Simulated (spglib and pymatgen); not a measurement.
This cell was written in a non-standard basis with a shifted origin.

```
SrCa3
1.0
   -2.68377     6.79503   -11.95253
    0.21418     6.78170    -4.40174
    5.94838    -1.67155    -2.28590
Ca Sr
6 2
Direct
  0.24067   0.90923   0.61058
  0.40504   0.41613   0.11058
  0.89814   0.92304   0.11058
  0.73377   0.92304   0.61058
  0.40504   0.90923   0.11058
  0.73377   0.41613   0.61058
  0.90274   0.41613   0.11058
  0.23607   0.41613   0.61058
```

### Question
Reduce this cell to its standard setting and name the space group.

### Answer
Hexagonal, point group 6/mmm, Pearson symbol hP8; the primitive cell holds 8 atoms. Sites, in one of the equivalent choices of origin:

Space group P6₃/mmc (No. 194); a = b = 8.0878 Å, c = 6.5881 Å, α = β = 90.00°, γ = 120.00°

```json
[
 {"atom": "Sr", "site": "2d", "symmetry": "-6m2", "x": "0.6667", "y": "0.3333", "z": "0.2500"},
 {"atom": "Ca", "site": "6h", "symmetry": "mm2", "x": "0.1644", "y": "0.3287", "z": "0.2500"}
]
```

Coordinates from mp-1187176 of the Materials Project (computed, not measured). Analysis: spglib and pymatgen, 0.01 Å.
